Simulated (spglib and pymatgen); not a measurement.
# Sm₂S₃: a form to analyse

```yaml
crystal:
  lattice:
    - [7.43455, 0.00000, 0.00000]
    - [0.00000, 3.98837, 0.00000]
    - [0.00000, 0.00000, 15.47438]
  atoms:
    - { symbol: Sm, position: [0.14334, 0.25000, 0.79565] }
    - { symbol: Sm, position: [0.85666, 0.75000, 0.20435] }
    - { symbol: Sm, position: [0.35666, 0.75000, 0.29565] }
    - { symbol: Sm, position: [0.64334, 0.25000, 0.70435] }
    - { symbol: Sm, position: [0.76547, 0.25000, 0.45626] }
    - { symbol: Sm, position: [0.23453, 0.75000, 0.54374] }
    - { symbol: Sm, position: [0.73453, 0.75000, 0.95626] }
    - { symbol: Sm, position: [0.26547, 0.25000, 0.04374] }
    - { symbol: S, position: [0.37466, 0.25000, 0.43266] }
    - { symbol: S, position: [0.62534, 0.75000, 0.56734] }
    - { symbol: S, position: [0.12534, 0.75000, 0.93266] }
    - { symbol: S, position: [0.87466, 0.25000, 0.06734] }
    - { symbol: S, position: [0.14799, 0.25000, 0.21867] }
    - { symbol: S, position: [0.85201, 0.75000, 0.78133] }
    - { symbol: S, position: [0.35201, 0.75000, 0.71867] }
    - { symbol: S, position: [0.64799, 0.25000, 0.28133] }
    - { symbol: S, position: [0.49019, 0.75000, 0.10857] }
    - { symbol: S, position: [0.50981, 0.25000, 0.89143] }
    - { symbol: S, position: [0.00981, 0.25000, 0.60857] }
    - { symbol: S, position: [0.99019, 0.75000, 0.39143] }
```

Problem. Compute the reciprocal basis b1, b2, b3 (a_i·b_j = 2π δ_ij).

Solution. rows in 1/Å:
```
0.8451  0.0000  0.0000
0.0000  1.5754  0.0000
0.0000  0.0000  0.4060
```

Zone volume 0.5406 Å⁻³.

Problem. Reduce the Γ-centred 6×12×4 Monkhorst–Pack mesh by symmetry and time reversal: how many points are left?

Solution. 84 of 288.

Coordinates from mp-1403 of the Materials Project (computed, not measured). By spglib and pymatgen, symprec 0.01 Å.
